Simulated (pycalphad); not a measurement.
## Effect of Fe content in Al-Fe

Computed with pycalphad from the COST 507 light-alloy database (1999), at 1 atm. These are 1990s assessments: newer ones move some temperatures and phases. Phase fractions are per mole of atoms.

Q: One of these alloys has its liquidus at 960 K, its solidus at 927 K, and holds fcc 0.95, AL13FE4 0.05 at 650 K. Which?
A) Al-4.902Fe (wt.%)
B) Al-2.472Fe (wt.%)
C) Al-1.662Fe (wt.%)
D) Al-0.4131Fe (wt.%)
E) Al-3.296Fe (wt.%)

A: B, Al-2.472Fe (wt.%). The others: Al-0.4131Fe (wt.%), liquidus 932, solidus 927; Al-1.662Fe (wt.%), liquidus 928, solidus 927; Al-3.296Fe (wt.%), liquidus 994, solidus 927; Al-4.902Fe (wt.%), liquidus 1047, solidus 927

Database names, with the compositions (at.%) that they take in these runs: AL13FE4: Al 76 Fe 24.
